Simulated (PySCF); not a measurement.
Gas-phase reaction: 2 H₂CSiH₂ + 2 H + C₄H₈ (cis-2-butene) = 2 (CH₃)₃Si

Computed with PySCF (xtb for GFN2) and rigid-rotor harmonic-oscillator thermochemistry at 1 bar. † marks an energy on the PBE0/def2-TZVP geometry and frequencies; other levels use their own. MP2 freezes the core. 6-31G* has spherical d functions here. Open shells (unrestricted): H (multiplicity 2), (CH₃)₃Si (multiplicity 2); the rest are closed-shell singlets. GFN2 has no spin-polarisation term. B3LYP is the form with VWN-RPA correlation. H₂CSiH₂, (CH₃)₃Si: computed as isolated molecules; such fragments, hydroxides, amides, oligomers or adducts are transient or little studied in the gas. MP2 isn't extrapolated to the basis-set limit.

```tsv
level	ΔH°(298 K), kJ
B3LYP/6-31G*	-749
B3LYP/def2-TZVP†	[?]
GFN2-xTB	[?]
M06-2X/def2-TZVP†	-787
MP2/def2-SVP†	-721
MP2/def2-TZVPP†	[?]
PBE0/def2-QZVP†	-792
PBE0/def2-SVP†	[?]
LDA/def2-TZVP†	-820
ωB97M-V/def2-TZVP†	-765
ωB97X-V/def2-TZVP†	-786
```

**Question.** Some entries are withheld; supply them.

**Answer.** 
- B3LYP/def2-TZVP†, ΔH°(298 K), kJ: -741
- GFN2-xTB, ΔH°(298 K), kJ: -572
- MP2/def2-TZVPP†, ΔH°(298 K), kJ: -759
- PBE0/def2-SVP†, ΔH°(298 K), kJ: -779
